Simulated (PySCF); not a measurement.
Gas-phase reaction: Zn(OH)2 → Zn + H2 + 2 O

Energies from PySCF (xtb for GFN2), thermal terms from the rigid-rotor harmonic-oscillator model, ideal gas at 1 bar. † marks an energy on the PBE0/def2-TZVP geometry and frequencies; other levels use their own. 6-31G* has spherical d functions here. Open shells (unrestricted): O (multiplicity 3, electronic degeneracy 9); the rest are closed-shell singlets. GFN2 has no spin-polarisation term. Spin-orbit splitting is ignored; it lowers the true energy and changes the entropy of O. B3LYP is the form with VWN-RPA correlation. Zn: all electrons, no relativistic terms. No R ln 2 is added for the mirror-image form of Zn(OH)2. Zn(OH)2: computed as isolated molecules; such fragments, hydroxides, amides, oligomers or adducts are transient or little studied in the gas. The harmonic model lacks anharmonicity and excited electronic states, which grow with temperature; levels with a mode under 35 cm⁻¹ are left out. Warning, point group unlike the PBE0 one: Zn(OH)2 (GFN2-xTB).

ΔH° and ΔS° at 298 K: B3LYP/6-31G* 1025 kJ, 329 J/K; B3LYP/def2-TZVP† 958 kJ, 329 J/K; BLYP/def2-TZVP† 979 kJ, 329 J/K; GFN2-xTB 1648 kJ, 321 J/K.

With the heat capacities included, give log10 K (1 bar) at 500, 600, 1000, 1200, 2500 K from B3LYP/6-31G*, B3LYP/def2-TZVP†, BLYP/def2-TZVP†, GFN2-xTB.


```
T (K)  B3LYP/6-31G*  B3LYP/def2-TZVP†  BLYP/def2-TZVP†  GFN2-xTB
-----  ------------  ----------------  ---------------  --------
500           -89.7             -82.8            -85.0    -155.3
600           -71.8             -66.1            -67.9    -126.6
1000          -36.0             -32.5            -33.6     -69.0
1200          -27.0             -24.1            -25.1     -54.7
2500           -3.7              -2.3             -2.8     -17.3
```
